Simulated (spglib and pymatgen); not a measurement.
Yb(FeSi)₂ structure problem

This cell was written in a non-standard basis with a shifted origin.

```xyz
5
Lattice="-1.9896 1.9896 4.7428 1.9896 -5.9689 4.7428 3.9793 0.0000 -9.4855" Properties=species:S:1:pos:R:3 pbc="T T T"
Fe     3.7399    -0.3125    -8.4169
Fe     1.7503    -2.3022     1.0686
Si     1.7503    -0.3125    -2.5986
Si     3.7399    -2.3022    -4.7497
Yb     1.7503    -4.2918     3.4400
```

Problem. Find the space group, the conventional cell and the occupied Wyckoff positions.

Solution. Tetragonal, point group 4/mmm, Pearson symbol tI10; the primitive cell holds 5 atoms. Sites, in one of the equivalent choices of origin:

Space group I4/mmm (No. 139); a = b = 3.9793 Å, c = 9.4855 Å, α = β = γ = 90.00°

```tsv
atom	site	symmetry	x	y	z
Yb	2a	4/mmm	0.0000	0.0000	0.0000
Fe	4d	-4m2	0.0000	0.5000	0.2500
Si	4e	4mm	0.0000	0.0000	0.3634
```

Coordinates from mp-2866 of the Materials Project (computed, not measured). By spglib and pymatgen, symprec 0.01 Å.
